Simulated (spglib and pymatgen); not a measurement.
```cif
data_Fe4Ni4Si4
_chemical_formula_sum 'Fe4 Si4 Ni4'
_space_group_name_H-M_alt 'Pnma'
_space_group_IT_number 62
_space_group_name_Hall '-P 2ac 2n'
_cell_length_a 5.24639
_cell_length_b 3.67163
_cell_length_c 6.94890
_cell_angle_alpha 90.000
_cell_angle_beta 90.000
_cell_angle_gamma 90.000
loop_
_atom_site_label
_atom_site_type_symbol
_atom_site_symmetry_multiplicity
_atom_site_Wyckoff_symbol
_atom_site_fract_x
_atom_site_fract_y
_atom_site_fract_z
_atom_site_occupancy
Fe1 Fe 4 c 0.03873 0.25000 0.69754 1
Si1 Si 4 c 0.22745 0.25000 0.38125 1
Ni1 Ni 4 c 0.15662 0.25000 0.05828 1
```

Question: List the strongest reflections for Co Kα radiation (λ = 1.79026 Å).

Answer: Simulated powder pattern, Co Kα, λ = 1.79026 Å (kinematic, ideal powder, no thermal factors, no anomalous dispersion; the 30 strongest lines at most, above 1 %, up to 2θ = 90°):

```csv
2θ (°),d (Å),I/Imax (%),hkl
24.69,4.187,9.2,(101)
32.01,3.246,5.7,(011)
36.00,2.897,6.8,(102)
37.84,2.761,27,(111)
46.36,2.274,73,(112)
49.59,2.134,90,(210)
49.98,2.119,43,(103)
50.63,2.094,36,(202)
52.04,2.040,100,(211)
54.38,1.959,94,(013)
58.36,1.836,69,(020)
58.38,1.835,35,(113)
58.97,1.819,6.5,(212)
62.07,1.736,28,(203)
63.72,1.696,19,(301)
64.34,1.681,1.4,(121)
65.75,1.649,5.3,(104)
69.54,1.570,1.8,(213)
69.92,1.562,12,(302)
70.52,1.551,1.8,(122)
71.10,1.540,2.2,(311)
73.03,1.504,2.3,(114)
76.34,1.448,3.8,(204)
80.35,1.388,20,(123)
80.86,1.380,17,(222)
83.56,1.343,8.0,(105)
86.65,1.305,1.7,(313)
87.05,1.300,4.9,(015)
87.98,1.289,9.8,(401)
```

The structure is the DFT-relaxed one (GGA, GGA+U or r2SCAN) of Materials Project entry mp-1103705. Worked out with spglib and pymatgen to 0.01 Å.
